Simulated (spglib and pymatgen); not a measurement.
## HoNiGe2 in Cmcm

Space group Cmcm (No. 63); a = 4.0597 Å, b = 16.7500 Å, c = 4.0797 Å, α = 90.00°, β = 90.00°, γ = 90.00°

```tsv
atom	site	symmetry	x	y	z
Ho	4c	m2m	0.0000	0.1082	0.7500
Ni	4c	m2m	0.0000	0.6777	0.2500
Ge	4c	m2m	0.0000	0.2507	0.2500
Ge	4c	m2m	0.0000	0.5420	0.2500
```

In the conventional cell, repeated periodically, the Ge atom at (0.0000, 0.5420, 0.2500) of the first cell is removed; no atom relaxes.

Question: Which space group has the crystal after this change?

Answer: Orthorhombic, point group mm2 (order 4, from 8), Pearson symbol oP15. Sites in one of the equivalent settings:

Space group Pmm2 (No. 25); a = 4.0597 Å, b = 4.0797 Å, c = 16.7500 Å, α = 90.00°, β = 90.00°, γ = 90.00°

| atom | site | symmetry | x | y | z |
|---|---|---|---|---|---|
| Ho | 1b | mm2 | 0.0000 | 0.5000 | 0.1082 |
| Ho | 1c | mm2 | 0.5000 | 0.0000 | 0.3918 |
| Ni | 1b | mm2 | 0.0000 | 0.5000 | 0.3223 |
| Ni | 1c | mm2 | 0.5000 | 0.0000 | 0.1777 |
| Ge | 1a | mm2 | 0.0000 | 0.0000 | 0.2507 |
| Ge | 1d | mm2 | 0.5000 | 0.5000 | 0.2493 |
| Ge | 1c | mm2 | 0.5000 | 0.0000 | 0.0420 |
| Ho | 1d | mm2 | 0.5000 | 0.5000 | 0.6082 |
| Ho | 1a | mm2 | 0.0000 | 0.0000 | 0.8918 |
| Ni | 1d | mm2 | 0.5000 | 0.5000 | 0.8223 |
| Ni | 1a | mm2 | 0.0000 | 0.0000 | 0.6777 |
| Ge | 1c | mm2 | 0.5000 | 0.0000 | 0.7507 |
| Ge | 1b | mm2 | 0.0000 | 0.5000 | 0.7493 |
| Ge | 1d | mm2 | 0.5000 | 0.5000 | 0.9580 |
| Ge | 1a | mm2 | 0.0000 | 0.0000 | 0.5420 |

The structure is the DFT-relaxed one (GGA, GGA+U or r2SCAN) of Materials Project entry mp-974399. Analysis: spglib and pymatgen, 0.01 Å.
